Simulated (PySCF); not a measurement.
trifluoroiodomethane (CF₃I), SMILES FC(F)(F)I.

Coordinates come from a PBE-D3(BJ)/def2-SVP optimisation. The def2 effective core potentials stand for the cores of I; spin–orbit coupling is left out.

Method: PBE-D3(BJ)/def2-SVP run with PySCF.

Frequencies are harmonic and unscaled.

Modes within 1.5 cm⁻¹ of each other (mostly degenerate sets) share a row, with their intensities summed.

Computed harmonic wavenumbers and intensities:
| mode | ν (cm⁻¹) | IR (km/mol) | moving atoms (share of kinetic energy) |
|---|---|---|---|
| 1–2 | 256 | 0.0 | F 89 % |
| 3 | 264 | 1.0 | F 57 %, I 35 %, C 8 % |
| 4–5 | 525 | 1.7 | F 92 %, C 8 % |
| 6 | 726 | 68.7 | F 76 %, C 24 % |
| 7 | 1036 | 593.8 | C 62 %, F 38 % |
| 8–9 | 1203 | 512.8 | C 74 %, F 26 % |
